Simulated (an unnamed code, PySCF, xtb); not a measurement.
Potential energy curve for NaH, singlet.

Levels of theory: RCCSD(T) = unnamed code with CCSD(T) on RHF/cc-pVTZ, frozen core; RKS-B3LYP/3-21G = restricted B3LYP/3-21G (PySCF); UMP2 = unnamed code with MP2 on UHF/cc-pVTZ, frozen core; RHF/cc-pVTZ (unnamed code); GFN1-xTB (xtb).

Energies are in mEh, each relative to the lowest point of its own curve near equilibrium.

```
R / Å  RCCSD(T)  RKS-B3LYP/3-21G  UMP2    RHF  GFN1-xTB
-----  --------  ---------------  ----  -----  --------
1.41       41.3             34.7  41.3   41.9      15.2
1.53       20.7             17.2  20.5   21.1       4.7
1.63       10.1              8.3   9.9   10.3       1.1
1.67        7.2              5.8   7.0    7.3       0.4
1.74        3.5              2.6   3.3    3.5       0.0
1.81        1.2              0.8   1.1    1.2       [?]
1.89        0.1              0.0   0.1    0.1       1.4
1.92        0.0              0.0   0.0    0.0       2.0
2.00        0.5              0.7   [?]    0.5       3.9
2.08        1.7              2.2   2.0    2.0       6.3
2.23        5.8              6.7   6.4    6.4      12.0
2.37       10.7             12.2  15.7   11.8       [?]
2.58       19.2             21.5  30.8   21.4      28.2
2.84       30.0             33.6  42.8   33.9      41.6
3.12       40.8             46.2  50.3   47.2      57.1
3.45       51.4             59.7  55.2   61.9      76.2
3.74       58.3             69.9  57.4   73.7      93.2
4.23       65.2             84.2  59.2   91.0     120.3
4.65       67.8             93.7   [?]  103.5       [?]
5.17       69.1            102.7  60.2  116.4     159.9
5.64       69.5            108.9  60.3  126.1     172.2
6.65       69.7              [?]  60.3  141.6         —
7.61       69.8            121.3  60.4  151.4         —
```

Some entries are withheld; supply them.


- 1.81, GFN1-xTB: 0.4
- 2.00, UMP2: 0.6
- 2.37, GFN1-xTB: 18.2
- 4.65, UMP2: 59.9
- 4.65, GFN1-xTB: 140.4
- 6.65, RKS-B3LYP/3-21G: 117.4

A dash means that the run gave no value there, or that the column was ended at a point which the program doubted or which failed a test of continuity chosen for this set; such a test can also cut sound points.

With two correlated electrons CCSD is exact in the basis where it finds the lowest root (RCCSD(T)). The restricted form behind RKS-B3LYP/3-21G, RHF keeps the bonding electrons paired and can't separate into open-shell fragments. The unrestricted determinant behind UMP2 is spin-contaminated at 2.37 to 7.61 Å (<S²> up to 1.0, against 0.00 for a pure singlet).
